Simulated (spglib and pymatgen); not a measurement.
Space group P-42m (No. 111); a = b = 5.517 Å, c = 5.745 Å, α = β = γ = 90.00°

| atom | site | symmetry | x | y | z |
|---|---|---|---|---|---|
| Ga | 2f | 222. | 0.0000 | 0.5000 | 0.5000 |
| Fe | 1a | -42m | 0.0000 | 0.0000 | 0.0000 |
| Se | 4n | ..m | 0.2588 | 0.2588 | 0.2374 |

Problem. Generate every atomic position in the conventional cell.

Solution. 7 atoms, in fractional coordinates:

```
atom       x       y       z
----  ------  ------  ------
Ga    0.0000  0.5000  0.5000
Ga    0.5000  0.0000  0.5000
Fe    0.0000  0.0000  0.0000
Se    0.2588  0.2588  0.2374
Se    0.2588  0.7412  0.7626
Se    0.7412  0.2588  0.7626
Se    0.7412  0.7412  0.2374
```

Coordinates from mp-1078053 of the Materials Project (computed, not measured). Analysis: spglib and pymatgen, 0.01 Å.
